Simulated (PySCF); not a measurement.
Gas-phase reaction: SiH4 + SiF4 ⇌ 2 SiH2F + F2

Energies from PySCF, thermal terms from the rigid-rotor harmonic-oscillator model, ideal gas at 1 bar. † marks an energy on the PBE0/def2-TZVP geometry and frequencies; other levels use their own. MP2 and CCSD(T) freeze the core. 6-31G* has spherical d functions here. Open shells (unrestricted): SiH2F (multiplicity 2); the rest are closed-shell singlets. B3LYP is the form with VWN-RPA correlation. SiH2F: computed as isolated molecules; such fragments, hydroxides, amides, oligomers or adducts are transient or little studied in the gas. MP2 isn't extrapolated to the basis-set limit. CCSD(T) isn't extrapolated to the basis-set limit.

| level | ΔH°(298 K), kJ |
|---|---|
| B3LYP/def2-TZVP† | 1164 |
| BLYP/def2-TZVP† | ? |
| CCSD(T)/def2-TZVPP† | ? |
| HF/6-31G* | 1174 |
| MP2/def2-TZVPP† | 1241 |
| PBE/def2-TZVP† | ? |
| LDA/def2-TZVP† | 1201 |
| ωB97M-V/def2-TZVP† | 1209 |
| ωB97X-V/def2-TZVP† | ? |

Problem. What belongs in the gaps?

Solution. 
- BLYP/def2-TZVP†, ΔH°(298 K), kJ: 1114
- CCSD(T)/def2-TZVPP†, ΔH°(298 K), kJ: 1205
- PBE/def2-TZVP†, ΔH°(298 K), kJ: 1116
- ωB97X-V/def2-TZVP†, ΔH°(298 K), kJ: 1195
